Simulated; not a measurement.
Space group Cmcm (No. 63); a = 4.0675 Å, b = 16.1906 Å, c = 3.9278 Å, α = β = γ = 90.00°

| atom | site | symmetry | x | y | z |
|---|---|---|---|---|---|
| Ge | 4c | m2m | 0.0000 | 0.0516 | 0.7500 |
| Ge | 4c | m2m | 0.0000 | 0.2476 | 0.2500 |
| Y | 4c | m2m | 0.0000 | 0.6037 | 0.2500 |

Question: Decompose the zone-centre vibrations into irreducible representations and say which are IR or Raman active.

Answer: Point group mmm, 6 atoms in the primitive cell, 18 modes. Γ = 3Ag + 3B1g + 3B3g + 3B1u + 3B2u + 3B3u. Acoustic: B1u + B2u + B3u. IR active: 2B1u + 2B2u + 2B3u. Raman active: 3Ag + 3B1g + 3B3g. Silent: none. (Labels as in phonopy's character tables, standard setting.)

The structure was relaxed: PBE, not spin-polarised, no dispersion term. These elements were put into this structure type; it need not be a real phase. By spglib and pymatgen, symprec 0.01 Å.
